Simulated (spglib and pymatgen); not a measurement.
Space group Immm (No. 71); a = 3.453 Å, b = 3.551 Å, c = 4.677 Å, α = β = γ = 90.00°

| atom | site | symmetry | x | y | z |
|---|---|---|---|---|---|
| Sn | 2a | mmm | 0.0000 | 0.0000 | 0.0000 |

**Question.** List the strongest reflections for neutron radiation (λ = 1.5401 Å).

**Answer.** Simulated powder pattern, neutron, λ = 1.5401 Å (kinematic, ideal powder, no thermal factors, coherent scattering alone; the 30 strongest lines at most, above 1 %, up to 2θ = 90°):

| 2θ (°) | I/Imax (%) | hkl |
|---|---|---|
| 31.60 | 100 | (011) |
| 32.19 | 97 | (101) |
| 36.25 | 78 | (110) |
| 38.45 | 35 | (002) |
| 51.40 | 21 | (020) |
| 52.98 | 20 | (200) |
| 53.87 | 78 | (112) |
| 61.96 | 63 | (121) |
| 63.01 | 61 | (211) |
| 65.30 | 29 | (013) |
| 65.64 | 29 | (103) |
| 65.99 | 29 | (022) |
| 67.34 | 28 | (202) |
| 76.94 | 24 | (220) |
| 82.39 | 11 | (004) |
| 84.30 | 21 | (031) |
| 86.90 | 21 | (130) |
| 87.10 | 21 | (301) |
| 87.92 | 41 | (123) |
| 88.85 | 41 | (213) |
| 89.38 | 20 | (310) |
| 89.48 | 41 | (222) |

Coordinates from mp-623511 of the Materials Project (computed, not measured). Worked out with spglib and pymatgen to 0.01 Å.
